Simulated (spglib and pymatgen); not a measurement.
Total pair distribution g(r) of the ideal crystal, all pairs weighted alike, broadened by a Gaussian of σ = 0.08 Å:

```
r (Å) | g(r)
      2.0 |  0.00
      2.1 |  0.01
      2.2 | ## 0.22
      2.3 | ########### 1.52
      2.4 | ################### 2.51
      2.5 | ######### 1.22
      2.6 | ##### 0.71
      2.7 | ################## 2.37
      2.8 | ############################## 4.04
      2.9 | ################### 2.53
      3.0 | ###### 0.79
      3.1 | ###### 0.75
      3.2 | ######### 1.21
      3.3 | ####### 0.89
      3.4 | #### 0.51
      3.5 | ## 0.31
      3.6 | # 0.14
      3.7 | ### 0.41
      3.8 | #### 0.51
      3.9 | ### 0.40
      4.0 | ######### 1.17
      4.1 | ########### 1.46
      4.2 | ######## 1.05
      4.3 | #### 0.58
      4.4 | ## 0.33
      4.5 | #### 0.54
      4.6 | ######### 1.23
      4.7 | ############## 1.85
      4.8 | ########## 1.33
      4.9 | ######## 1.02
      5.0 | ########## 1.30
      5.1 | ############### 1.95
      5.2 | ############## 1.87
      5.3 | ###### 0.74
      5.4 | ## 0.28
      5.5 | #### 0.50
      5.6 | ###### 0.87
      5.7 | ####### 0.89
      5.8 | ####### 0.90
      5.9 | ###### 0.75
      6.0 | ###### 0.80
```

**Question.** Which structure gives this pair distribution?
A. ScCo3C, Pm-3m (No. 221), a = b = c = 3.7809 Å, α = β = γ = 90.00°
B. ScGePd, P-62m (No. 189), a = b = 6.7289 Å, c = 3.9379 Å, α = β = 90.00°, γ = 120.00°
C. TbScGe, I4/mmm (No. 139), a = b = 4.2404 Å, c = 15.5681 Å, α = β = γ = 90.00°
D. ScCoGe, Pnma (No. 62), a = 6.4817 Å, b = 4.0439 Å, c = 6.9517 Å, α = β = γ = 90.00°

**Answer.** D, ScCoGe, Pnma (No. 62), a = 6.4817 Å, b = 4.0439 Å, c = 6.9517 Å, α = β = γ = 90.00°

Other candidates: ScCo3C, DFT-relaxed, Materials Project mp-10270; TbScGe, DFT-relaxed, Materials Project mp-4395; ScGePd, DFT-relaxed, Materials Project mp-1078402.

Structure: Materials Project mp-1095261, relaxed with DFT. (spglib and pymatgen; tolerance 0.01 Å.)
